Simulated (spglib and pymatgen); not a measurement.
Sm(ZnP)$_{3}$: one structure

```
Sm(ZnP)3
1.0
    4.00104     0.00000     0.00000
   -2.00052     3.46500     0.00000
    0.00000     0.00000    19.92394
Sm Zn P
2 6 6
Cartesian
  0.00000   0.00000   9.96197
  0.00000   0.00000   0.00000
  2.00052   1.15500   4.98099
  0.00000   2.31000  14.94296
  2.00052   1.15500  12.53993
  0.00000   2.31000   7.38401
  0.00000   2.31000   2.57796
  2.00052   1.15500  17.34598
  2.00052   1.15500  14.94296
  0.00000   2.31000   4.98099
  0.00000   2.31000  11.69157
  2.00052   1.15500   8.23237
  2.00052   1.15500   1.72960
  0.00000   2.31000  18.19434
```

Give the reciprocal lattice vectors (with 2π) and the volume of the Brillouin zone.

rows in 1/Å:
```
1.5704  0.9067  0.0000
0.0000  1.8133  0.0000
0.0000  0.0000  0.3154
```

Zone volume 0.8980 Å⁻³.

Reduce the Γ-centred 10×10×2 Monkhorst–Pack mesh by symmetry and time reversal: how many points are left?

28 of 200.

The structure is the DFT-relaxed one (GGA, GGA+U or r2SCAN) of Materials Project entry mp-15109. By spglib and pymatgen, symprec 0.01 Å.
